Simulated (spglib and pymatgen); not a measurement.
## K₂GdCl₅: a form to analyse

Space group Pnma (No. 62); a = 12.6947 Å, b = 8.6142 Å, c = 7.9539 Å, α = 90.00°, β = 90.00°, γ = 90.00°

| atom | site | symmetry | x | y | z |
|---|---|---|---|---|---|
| K | 8d | 1 | 0.1719 | 0.0041 | 0.9474 |
| Gd | 4c | .m. | 0.0050 | 0.2500 | 0.4248 |
| Cl | 4c | .m. | 0.1776 | 0.2500 | 0.6246 |
| Cl | 8d | 1 | 0.0758 | 0.5431 | 0.3362 |
| Cl | 4c | .m. | 0.0096 | 0.2500 | 0.0807 |
| Cl | 4c | .m. | 0.2978 | 0.2500 | 0.1614 |

**Question.** With the formal charges K +1, Gd +3, Cl -1, give the electrostatic site potentials and the Ewald energy per formula unit.

**Answer.** Ewald energy -63.40 eV per K2GdCl5 (-6117 kJ/mol). Potentials: K (8d) -9.01 V, Gd (4c) -21.35 V, Cl (4c at 0.178, 0.250, 0.625) 8.46 V, Cl (8d) 9.66 V, Cl (4c at 0.010, 0.250, 0.081) 8.07 V, Cl (4c at 0.298, 0.250, 0.161) 8.86 V (zero of potential: the cell average). This is the point-charge term alone, without repulsion, polarisation or covalency.

Structure: Materials Project mp-1212034, relaxed with DFT. By spglib and pymatgen, symprec 0.01 Å.
